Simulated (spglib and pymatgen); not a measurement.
```yaml
crystal:
  lattice:
    - [5.76793, -5.90958, 0.00000]
    - [5.76793, 5.90958, 0.00000]
    - [0.00000, 0.00000, 3.78001]
  atoms:
    - { symbol: Lu, position: [0.31380, 0.68620, 0.00000] }
    - { symbol: Lu, position: [0.68620, 0.31380, 0.00000] }
    - { symbol: Lu, position: [0.84780, 0.84780, 0.00000] }
    - { symbol: Lu, position: [0.15220, 0.15220, 0.00000] }
    - { symbol: Ni, position: [0.50000, 0.50000, 0.50000] }
    - { symbol: Ni, position: [0.71530, 0.07090, 0.50000] }
    - { symbol: Ni, position: [0.28470, 0.92910, 0.50000] }
    - { symbol: Ni, position: [0.07090, 0.71530, 0.50000] }
    - { symbol: Ni, position: [0.92910, 0.28470, 0.50000] }
    - { symbol: Ni, position: [0.50000, 0.00000, 0.00000] }
    - { symbol: Ni, position: [0.00000, 0.50000, 0.00000] }
    - { symbol: Ni, position: [0.57560, 0.79060, 0.50000] }
    - { symbol: Ni, position: [0.42440, 0.20940, 0.50000] }
    - { symbol: Ni, position: [0.79060, 0.57560, 0.50000] }
    - { symbol: Ni, position: [0.20940, 0.42440, 0.50000] }
    - { symbol: Ni, position: [0.62340, 0.62340, 0.00000] }
    - { symbol: Ni, position: [0.37660, 0.37660, 0.00000] }
    - { symbol: C, position: [0.50000, 0.00000, 0.50000] }
    - { symbol: C, position: [0.00000, 0.50000, 0.50000] }
    - { symbol: C, position: [0.94260, 0.05740, 0.50000] }
    - { symbol: C, position: [0.05740, 0.94260, 0.50000] }
```

Task: Give the reciprocal lattice vectors (with 2π) and the volume of the Brillouin zone.

Result: rows in 1/Å:
```
 0.5447  -0.5316   0.0000
 0.5447   0.5316   0.0000
 0.0000   0.0000   1.6622
```

Zone volume 0.9626 Å⁻³.

Task: How many irreducible k-points remain of a Γ-centred 4×4×10 mesh, with time reversal?

Result: 42 of 160.

The structure is the DFT-relaxed one (GGA, GGA+U or r2SCAN) of Materials Project entry mp-865141. Analysis: spglib and pymatgen, 0.01 Å.
